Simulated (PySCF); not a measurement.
Gas-phase reaction: 3 GeH₂ + 2 H → Ge₃H₈

Energies from PySCF, thermal terms from the rigid-rotor harmonic-oscillator model, ideal gas at 1 bar. † marks an energy on the PBE0/def2-TZVP geometry and frequencies; other levels use their own. 6-31G* has spherical d functions here. Open shells (unrestricted): H (multiplicity 2); the rest are closed-shell singlets. B3LYP is the form with VWN-RPA correlation. Ge: all electrons, no relativistic terms. GeH₂: computed as isolated molecules; such fragments, hydroxides, amides, oligomers or adducts are transient or little studied in the gas. The harmonic model lacks anharmonicity and excited electronic states, which grow with temperature; levels with a mode under 35 cm⁻¹ are left out. Internal rotation in Ge₃H₈ is treated as a harmonic vibration of one conformer, which makes the entropy rough.

```
level               ΔE electronic, kJ  ΔH°(298 K), kJ  ΔS°(298 K), J/K  ΔG°(2500 K), kJ
------------------  -----------------  --------------  ---------------  ---------------
B3LYP/6-31G*                     -977            -919             -502              303
B3LYP/def2-TZVP†                 -986            -927             -504              302
HF/6-31G*                        -871            -808             -508              439
PBE/def2-SVP                    -1022            -965             -501              254
PBE0/def2-SVP†                  -1052            -993             -504              236
PBE0/def2-TZVP                  -1048            -989             -504              240
r2SCAN/def2-TZVP†               -1083           -1024             -504              205
ωB97X-V/def2-TZVP†              -1061           -1001             -504              227
```
ΔH° is lowest at r2SCAN/def2-TZVP† and highest at HF/6-31G*. No reference value is set beside these.
